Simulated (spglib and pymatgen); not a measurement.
Space group Pmmn, origin choice 1 (No. 59); a = 7.051 Å, b = 12.552 Å, c = 6.585 Å, α = 90.00°, β = 90.00°, γ = 90.00°

```csv
atom,site,symmetry,x,y,z
K,2a,mm2,0.0000,0.0000,0.5592
K,4e,m..,0.0000,0.2444,0.1694
Sn,4e,m..,0.5000,0.1242,0.3313
Sn,4f,.m.,0.2779,0.0000,0.0372
Au,2b,mm2,0.0000,0.5000,0.3164
```

Task: Expand the sites to the full conventional cell.

Result: 16 atoms, in fractional coordinates:

```csv
atom,x,y,z
K,0.0000,0.0000,0.5592
K,0.5000,0.5000,0.4408
K,0.0000,0.2444,0.1694
K,0.0000,0.7556,0.1694
K,0.5000,0.2556,0.8306
K,0.5000,0.7444,0.8306
Sn,0.0000,0.3758,0.6687
Sn,0.0000,0.6242,0.6687
Sn,0.5000,0.1242,0.3313
Sn,0.5000,0.8758,0.3313
Sn,0.2221,0.5000,0.9628
Sn,0.2779,0.0000,0.0372
Sn,0.7221,0.0000,0.0372
Sn,0.7779,0.5000,0.9628
Au,0.0000,0.5000,0.3164
Au,0.5000,0.0000,0.6836
```

Coordinates from mp-18500 of the Materials Project (computed, not measured). Analysis: spglib and pymatgen, 0.01 Å.
